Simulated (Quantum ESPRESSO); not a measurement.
```
CELL_PARAMETERS angstrom
     -2.83946     2.83946     9.06075
      2.83946    -2.83946     9.06075
      2.83946     2.83946    -9.06075
ATOMIC_POSITIONS crystal
  Cs 0.35784 0.35784 0.00000
  Cs 0.64216 0.64216 0.00000
  Ca 0.00000 0.00000 0.00000
  Br 0.15968 0.15968 0.00000
  Br 0.84032 0.84032 0.00000
  Br 0.50000 0.00000 0.50000
  Br 0.00000 0.50000 0.50000
```
The geometry is a computed Materials Project entry, not a measured one. It is Cs2CaBr4 in I4/mmm; whether this form has been observed was not checked. Stability against distortions was not tested.

A lattice sum over point charges, one formal value an element (Cs +1, Ca +2, Br -1), with no Sternheimer factor, costs far less than a self-consistent run. Taken along the main axis of each site's self-consistent tensor, it gives:

| site | V along that axis, point charges (a.u.) |
|---|---|
| Cs (atoms 1, 2) | -0.001 |
| Ca (atom 3) | -0.001 |
| Br1 (atoms 4, 5) | 0.018 |
| Br2 (atoms 6, 7) | 0.034 |

**Question.** How do the values of PBE PAW (JTH datasets; density from pw.x of a modified build of Quantum ESPRESSO, gradients reconstructed from it by a script) compare?

**Answer.** 
```tsv
site	Vzz, PAW (a.u.)	PAW over point charges
Cs	-0.165	–
Ca	-0.062	–
Br1	0.490	27
Br2	0.836	25
```
  Cores are frozen. Against all-electron runs on small test molecules, this scheme's |Vzz| missed by −5 % on Br. Cs, Ca had no test against all-electron runs. Spin–orbit coupling is left out, a limit on Cs.
